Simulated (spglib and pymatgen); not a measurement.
Space group Pbam (No. 55); a = 7.991 Å, b = 17.981 Å, c = 3.567 Å, α = β = γ = 90.00°

| atom | site | symmetry | x | y | z |
|---|---|---|---|---|---|
| Tm | 4g | ..m | 0.1159 | 0.4157 | 0.0000 |
| Tm | 4g | ..m | 0.2440 | 0.2205 | 0.0000 |
| Tm | 2a | ..2/m | 0.0000 | 0.0000 | 0.0000 |
| In | 4h | ..m | 0.4239 | 0.3518 | 0.5000 |
| In | 4h | ..m | 0.2904 | 0.0672 | 0.5000 |
| Pt | 4h | ..m | 0.0279 | 0.3038 | 0.5000 |

Problem. List all atoms of the conventional cell.

Solution. 22 atoms, in fractional coordinates:

| atom | x | y | z |
|---|---|---|---|
| Tm | 0.1159 | 0.4157 | 0.0000 |
| Tm | 0.3841 | 0.9157 | 0.0000 |
| Tm | 0.6159 | 0.0843 | 0.0000 |
| Tm | 0.8841 | 0.5843 | 0.0000 |
| Tm | 0.2440 | 0.2205 | 0.0000 |
| Tm | 0.2560 | 0.7205 | 0.0000 |
| Tm | 0.7440 | 0.2795 | 0.0000 |
| Tm | 0.7560 | 0.7795 | 0.0000 |
| Tm | 0.0000 | 0.0000 | 0.0000 |
| Tm | 0.5000 | 0.5000 | 0.0000 |
| In | 0.0761 | 0.8518 | 0.5000 |
| In | 0.4239 | 0.3518 | 0.5000 |
| In | 0.5761 | 0.6482 | 0.5000 |
| In | 0.9239 | 0.1482 | 0.5000 |
| In | 0.2096 | 0.5672 | 0.5000 |
| In | 0.2904 | 0.0672 | 0.5000 |
| In | 0.7096 | 0.9328 | 0.5000 |
| In | 0.7904 | 0.4328 | 0.5000 |
| Pt | 0.0279 | 0.3038 | 0.5000 |
| Pt | 0.4721 | 0.8038 | 0.5000 |
| Pt | 0.5279 | 0.1962 | 0.5000 |
| Pt | 0.9721 | 0.6962 | 0.5000 |

Structure: Materials Project mp-1208203, relaxed with DFT. By spglib and pymatgen, symprec 0.01 Å.
